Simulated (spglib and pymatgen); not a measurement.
Space group I4/mmm (No. 139); a = 3.865 Å, b = 3.865 Å, c = 13.621 Å, α = 90.00°, β = 90.00°, γ = 90.00°

```
atom  site  symmetry       x       y       z
----  ----  --------  ------  ------  ------
Tl      2a     4/mmm  0.0000  0.0000  0.0000
Co      4d      -4m2  0.0000  0.5000  0.2500
Se      4e       4mm  0.0000  0.0000  0.3471
```

Question: Describe the stacking of atomic layers parallel to (100) and the surface mesh of an ideal cut.

Answer: Surface mesh 3.865 Å × 13.621 Å, angle 90.0°, area 52.64 Å². The stacking repeats (up to a lateral shift) every 1.932 Å. Layers (atoms within 0.1 Å grouped), per mesh:

```tsv
layer	height (Å)	atoms	gap to next (Å)
1	0.00	Co2 Se2 Tl	1.93
```

Structure: Materials Project mp-4475, relaxed with DFT. (spglib and pymatgen; tolerance 0.01 Å.)
